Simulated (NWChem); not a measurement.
# C₃H₇FSi; SMILES CC([SiH2]F)=C

```xyz
12

C      0.8974     1.7707    -0.4202
C     -0.0052     0.8655    -0.0133
C     -1.4425     1.2127     0.2522
Si     0.5620    -0.8933     0.2473
F     -0.3268    -1.8932    -0.6871
H      0.6296     2.8246    -0.5687
H      1.9393     1.5026    -0.6238
H     -1.7185     0.9963     1.2982
H     -2.1145     0.6073    -0.3784
H     -1.6503     2.2757     0.0556
H      0.3408    -1.3371     1.6551
H      1.9935    -1.0346    -0.1398
```
Atoms are numbered in this order, from 1.

Program: NWChem. Pople sets run with spherical d functions. STO-3G and 3-21G are far too small for this property and stand as cheap habits. Coordinates come from a PBE0/def2-SVP optimisation. Not confirmed as a minimum by frequencies. Field at 589 nm.

Q: Order these by “isotropic polarisability (bohr³)”, lowest first: B3LYP/6-31G*; B3LYP/STO-3G; B3LYP/def2-SVP.

A: B3LYP/STO-3G (29.4), B3LYP/6-31G* (53.4), B3LYP/def2-SVP (56.3)
